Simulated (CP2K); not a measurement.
CP2K 2026.2, DFT, PBE, Gaussian and plane waves, DZVP-MOLOPT bases, GTH-PBE potentials: fcc Al, atoms displaced (Al48), 48 atoms. Basis and mesh were picked for this test and aren't claimed converged.

```yaml
cell: 8.10, 8.10, 12.15 Å; 90, 90, 90°
distance_to_the_nearest_atom: 2.75 to 2.85 Å
task: scf
basis: Al=DZVP-MOLOPT-SR-GTH-q3
GLOBAL/RUN_TYPE: ENERGY_FORCE
GLOBAL/PRINT_LEVEL: LOW
QS/METHOD: GPW
QS/EPS_DEFAULT: 1e-12
MGRID/CUTOFF: 280 Ry
MGRID/REL_CUTOFF: 50 Ry
SCF/SCF_GUESS: ATOMIC
SCF/EPS_SCF: 1e-06
SCF/MAX_SCF: 150
SCF/DIAGONALIZATION/ALGORITHM: STANDARD
SCF/ADDED_MOS: 17
SCF/SMEAR/METHOD: FERMI_DIRAC
SCF/SMEAR/ELECTRONIC_TEMPERATURE: [K] 1000
GLOBAL/PREFERRED_DIAG_LIBRARY: ELPA (default)
MGRID/NGRIDS: 4 (default)
basis_functions: 624
```

Settings of this run: SCF/MIXING/METHOD = KERKER_MIXING, SCF/MIXING/ALPHA = 0.15, SCF/MIXING/NBUFFER = 8, SCF/MIXING/BETA = 0.5, SCF/MIXING/NMIXING = 2, SCF/MIXING/NSKIP = 0; 24 ranks.

```
step        method  convergence  change of energy (Ha)
----  ------------  -----------  ---------------------
1      NoMix/Diag.   1.05512009              -1.06E+02
2     Kerker/Diag.   0.01437063               2.39E+00
3     Kerker/Diag.   0.00701513               6.41E-01
4     Kerker/Diag.   0.00381884               5.55E-01
5     Kerker/Diag.   0.00253829               4.80E-01
6     Kerker/Diag.   0.00188042               4.15E-01
7     Kerker/Diag.   0.00145257               3.59E-01
8     Kerker/Diag.   0.00115406               3.10E-01
9     Kerker/Diag.   0.00094155               2.67E-01
10    Kerker/Diag.   0.00081910               2.31E-01
11    Kerker/Diag.   0.00070267               1.99E-01
12    Kerker/Diag.   0.00059900               1.72E-01
13    Kerker/Diag.   0.00051021               1.49E-01
14    Kerker/Diag.   0.00043246               1.28E-01
…                …            …                      …
27    Kerker/Diag.   0.00004808               1.90E-02
28    Kerker/Diag.   0.00004078               1.64E-02
29    Kerker/Diag.   0.00003462               1.42E-02
30    Kerker/Diag.   0.00002941               1.22E-02
31    Kerker/Diag.   0.00002501               1.05E-02
32    Kerker/Diag.   0.00002127               9.10E-03
33    Kerker/Diag.   0.00001811               7.86E-03
34    Kerker/Diag.   0.00001543               6.78E-03
…                …            …                      …
45    Kerker/Diag.   0.00000272               1.34E-03
46    Kerker/Diag.   0.00000233               1.16E-03
47    Kerker/Diag.   0.00000199               1.00E-03
48    Kerker/Diag.   0.00000171               8.64E-04
49    Kerker/Diag.   0.00000146               7.46E-04
50    Kerker/Diag.   0.00000126               6.44E-04
51    Kerker/Diag.   0.00000108               5.56E-04
52    Kerker/Diag.   0.00000092               4.79E-04
```

It converged after 52 SCF steps.

Problem. The cycle is slow. Which setting should be changed?

Solution. One answer among several that fit: SCF/MIXING/METHOD = BROYDEN_MIXING (17 SCF steps), all else kept; the first takes 3.4 s against 7.7 s on an otherwise empty node (AMD EPYC (Zen 5)). The other changes of this size gave: SCF/MIXING/METHOD = PULAY_MIXING (21). The first change moves the result by: energy under 0.001 meV/atom, forces (largest component) 0.0046 meV/Å.
